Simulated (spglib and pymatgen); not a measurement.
Total pair distribution g(r) of the ideal crystal, all pairs weighted alike, broadened by a Gaussian of σ = 0.08 Å:

```
r (Å)  g(r)
-----  ----
2.5    0.00
2.6    0.06
2.7    0.91
2.8    3.56
2.9    3.75
3.0    1.02
3.1    0.60
3.2    1.72
3.3    1.29
3.4    0.65
3.5    0.50
3.6    0.33
3.7    0.42
3.8    0.95
3.9    1.65
4.0    2.14
4.1    2.36
4.2    1.84
4.3    0.66
4.4    0.51
4.5    0.75
4.6    0.86
4.7    0.67
4.8    0.49
4.9    0.88
5.0    1.40
5.1    1.12
5.2    0.65
5.3    0.70
5.4    0.96
5.5    0.70
5.6    0.59
5.7    0.89
5.8    0.93
5.9    0.80
6.0    0.91
```

### Question
To which candidate does the pair distribution belong?
A. SrZrSe3, Pnma (No. 62), a = 9.0631 Å, b = 3.9930 Å, c = 14.6558 Å, α = β = γ = 90.00°
B. Sr2SeS, R-3m, hexagonal axes (No. 166), a = b = 4.3563 Å, c = 21.3665 Å, α = β = 90.00°, γ = 120.00°
C. SrSeO3, Pnma (No. 62), a = 12.5197 Å, b = 5.4764 Å, c = 4.4702 Å, α = β = γ = 90.00°
D. Sr(DySe2)2, Pnma (No. 62), a = 12.5889 Å, b = 4.1399 Å, c = 14.9442 Å, α = β = γ = 90.00°

### Answer
D, Sr(DySe2)2, Pnma (No. 62), a = 12.5889 Å, b = 4.1399 Å, c = 14.9442 Å, α = β = γ = 90.00°

Other candidates: SrZrSe3, DFT-relaxed, Materials Project mp-541570; Sr2SeS, DFT-relaxed, Materials Project mp-1218707; SrSeO3, DFT-relaxed, Materials Project mp-555098.

Coordinates from mp-862729 of the Materials Project (computed, not measured). Worked out with spglib and pymatgen to 0.01 Å.
